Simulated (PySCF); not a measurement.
Gas-phase reaction: GeH2 + NH3 = GeH4 + NH

Energies from PySCF, thermal terms from the rigid-rotor harmonic-oscillator model, ideal gas at 1 bar. † marks an energy on the PBE0/def2-TZVP geometry and frequencies; other levels use their own. CCSD(T) freezes the core. 6-31G* has spherical d functions here. Open shells (unrestricted): NH (multiplicity 3); the rest are closed-shell singlets. B3LYP is the form with VWN-RPA correlation. Ge: all electrons, no relativistic terms. GeH2: computed as isolated molecules; such fragments, hydroxides, amides, oligomers or adducts are transient or little studied in the gas. CCSD(T) isn't extrapolated to the basis-set limit; its ΔH°(298 K) is 184.7 kJ in def2-SVP and 205.4 kJ in def2-TZVPP. The harmonic model lacks anharmonicity and excited electronic states, which grow with temperature; levels with a mode under 35 cm⁻¹ are left out.

ΔH° and ΔS° at 298 K: B3LYP/6-31G* 214 kJ, -14 J/K; BLYP/def2-TZVP† 245 kJ, -14 J/K; CCSD(T)/def2-SVP† 185 kJ, -14 J/K; CCSD(T)/def2-TZVPP† 205 kJ, -14 J/K.

Task: With the heat capacities included, give log10 K (1 bar) at 500, 800, 1600, 1800, 2500 K from B3LYP/6-31G*, BLYP/def2-TZVP†, CCSD(T)/def2-SVP†, CCSD(T)/def2-TZVPP†.

Result: 
```csv
T (K),B3LYP/6-31G*,BLYP/def2-TZVP†,CCSD(T)/def2-SVP†,CCSD(T)/def2-TZVPP†
500,-23.0,-26.3,-20.0,-22.2
800,-14.5,-16.6,-12.7,-14.0
1600,-7.3,-8.3,-6.4,-7.0
1800,-6.4,-7.4,-5.6,-6.2
2500,-4.5,-5.2,-4.0,-4.4
```
